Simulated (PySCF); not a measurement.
Gas-phase reaction: 2 BBr₃ + 2 O = 3 Br₂ + B₂O₂

Computed with PySCF (xtb for GFN2) and rigid-rotor harmonic-oscillator thermochemistry at 1 bar. † marks an energy on the PBE0/def2-TZVP geometry and frequencies; other levels use their own. 6-31G* has spherical d functions here. Open shells (unrestricted): O (multiplicity 3, electronic degeneracy 9); the rest are closed-shell singlets. GFN2 has no spin-polarisation term. Spin-orbit splitting is ignored; it lowers the true energy and changes the entropy of O. B3LYP is the form with VWN-RPA correlation. Br: all electrons, no relativistic terms. The harmonic model lacks anharmonicity and excited electronic states, which grow with temperature; levels with a mode under 35 cm⁻¹ are left out.

ΔH° and ΔS° at 298 K: B3LYP/def2-TZVP† -485 kJ, 11 J/K; GFN2-xTB -1404 kJ, 12 J/K; HF/6-31G* 26 kJ, 11 J/K; M06-2X/def2-TZVP† -433 kJ, 11 J/K; PBE0/def2-QZVP† -417 kJ, 11 J/K.

Problem. With the heat capacities included, give log10 K (1 bar) at 500, 800, 1800, 2000, 2500 K from B3LYP/def2-TZVP†, GFN2-xTB, HF/6-31G*, M06-2X/def2-TZVP†, PBE0/def2-QZVP†.

Solution. 
```json
[
 {"T (K)": "500", "B3LYP/def2-TZVP†": "51.2", "GFN2-xTB": "147.2", "HF/6-31G*": "-2.3", "M06-2X/def2-TZVP†": "45.7", "PBE0/def2-QZVP†": "44.0"},
 {"T (K)": "800", "B3LYP/def2-TZVP†": "32.0", "GFN2-xTB": "92.0", "HF/6-31G*": "-1.4", "M06-2X/def2-TZVP†": "28.6", "PBE0/def2-QZVP†": "27.5"},
 {"T (K)": "1800", "B3LYP/def2-TZVP†": "14.0", "GFN2-xTB": "40.6", "HF/6-31G*": "-0.9", "M06-2X/def2-TZVP†": "12.4", "PBE0/def2-QZVP†": "12.0"},
 {"T (K)": "2000", "B3LYP/def2-TZVP†": "12.5", "GFN2-xTB": "36.5", "HF/6-31G*": "-0.9", "M06-2X/def2-TZVP†": "11.1", "PBE0/def2-QZVP†": "10.7"},
 {"T (K)": "2500", "B3LYP/def2-TZVP†": "9.8", "GFN2-xTB": "29.0", "HF/6-31G*": "-0.9", "M06-2X/def2-TZVP†": "8.7", "PBE0/def2-QZVP†": "8.4"}
]
```
